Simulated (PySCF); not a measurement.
Gas-phase reaction: SnCl2 + SnI4 → 2 SnI2 + Cl2

Method: PySCF energies plus ideal-gas RRHO corrections (1 bar). † marks an energy on the PBE0/def2-TZVP geometry and frequencies; other levels use their own. MP2 freezes the core. All species are closed-shell singlets. I, Sn: scalar-relativistic def2 core potential, no spin-orbit coupling. MP2 isn't extrapolated to the basis-set limit; its ΔH°(298 K) is 343.7 kJ in def2-SVP and 334.6 kJ in def2-TZVPP. The harmonic model lacks anharmonicity and excited electronic states, which grow with temperature; levels with a mode under 35 cm⁻¹ are left out. Soft modes under 120 cm⁻¹ make the harmonic entropy rough for SnCl2, SnI4, SnI2.

```tsv
level	ΔE electronic, kJ	ΔH°(298 K), kJ	ΔS°(298 K), J/K	ΔG°(1600 K), kJ
HF/def2-TZVP†	318	314	159	77
MP2/def2-SVP†	347	344	159	107
MP2/def2-TZVPP†	338	335	159	98
PBE/def2-SVP	280	276	157	41
PBE/def2-TZVP†	269	265	159	28
PBE0/def2-SVP†	306	303	159	66
PBE0/def2-TZVP	297	293	159	56
r2SCAN/def2-TZVP†	312	308	159	71
ωB97X-V/def2-TZVP†	332	328	159	92
```
ΔH° is lowest at PBE/def2-TZVP† and highest at MP2/def2-SVP†. No reference value is set beside these.
